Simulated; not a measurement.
Defect migration in Cs2SnF6 (P-3m1): interstitial Cu, charge state +1. All values below come from PBE, PAW (plane waves to 420 eV).

Settings of the input:

Input for a build of the program from before 0.2:
```yaml
basis:
  ecutwfc: 420
  ecutrho_ratio: 4
  xc_grid: 2
kpoints:
  mp_grid: { grid: [1, 1, 1] }
hamiltonian:
  xc: pbe
  dispersion: none
  pseudopotentials: { kind: paw }
total_charge: 1
scf:
  occupations: { method: fermi_dirac, width: 0.01 }
  n_bands: 328
  lower_state_search: "off"
neb:
  images: 5
  f_tol: 0.05
  max_iterations: 50
  parallel_images: "off"
  order_check: false
```

End of the output, shortened:

```
SCF 233 converged in 11 iterations: F = -184420.449113 eV  dr2 = 4.44e-8
SCF 234 converged in 9 iterations: F = -184420.614103 eV  dr2 = 3.62e-8
NEB iter  48: max|band force component| = 6.040e-1 eV/Å  barrier→ = 0.2314 eV  barrier← = 0.2314 eV  CI = image 4  Δτ_max = 0.1991 Å  (49 SCF iters)
SCF 235 converged in 8 iterations: F = -184420.583231 eV  dr2 = 4.49e-8
SCF 236 converged in 9 iterations: F = -184420.508439 eV  dr2 = 1.52e-8
SCF 237 converged in 11 iterations: F = -184420.477158 eV  dr2 = 3.93e-8
SCF 238 converged in 10 iterations: F = -184420.489718 eV  dr2 = 8.04e-8
SCF 239 converged in 9 iterations: F = -184420.620457 eV  dr2 = 6.58e-8
NEB iter  49: max|band force component| = 1.496e-1 eV/Å  barrier→ = 0.2034 eV  barrier← = 0.2034 eV  CI = image 3  Δτ_max = 0.1440 Å  (47 SCF iters)
SCF 240 converged in 9 iterations: F = -184420.590994 eV  dr2 = 3.55e-9
SCF 241 converged in 9 iterations: F = -184420.507235 eV  dr2 = 1.13e-8
SCF 242 converged in 9 iterations: F = -184420.502001 eV  dr2 = 7.60e-8
SCF 243 converged in 10 iterations: F = -184420.498449 eV  dr2 = 5.11e-8
SCF 244 converged in 9 iterations: F = -184420.633368 eV  dr2 = 2.21e-8
NEB iter  50: max|band force component| = 5.384e-1 eV/Å  barrier→ = 0.1821 eV  barrier← = 0.1821 eV  CI = image 4  Δτ_max = 0.0728 Å  (46 SCF iters)
Free energy (F): -184420.633368 eV
Harris-Foulkes:  -184420.633368 eV  (|F-HF|=5.36e-9)
Internal energy: -184420.633368 eV  (E = F + TS)
E sigma→0 (E₀):  -184420.633368 eV
Fermi energy:    4.972419 eV
  max |Σ_I F_I| component: 9.32e-5 eV/Å
  band table: 328 bands, the self-consistency loop's own, not solved further and not probed for missing levels
```

The run ended here. Did the program accept it as a result?

No. It said: NEB band did not converge after 50 iterations: max|band force component| = 5.38e-1 eV/Å (threshold 5.0e-2), which iteration 20 met ahead of a move of the climbing image (`neb.f_tol`); raise `neb.max_iterations` in a new run, which can start from the last band evaluated (`neb.initial_path`, with `crystal.atoms` and `neb.final_atoms` set to its first and last images), add images, or start from endpoints closer to local minima.
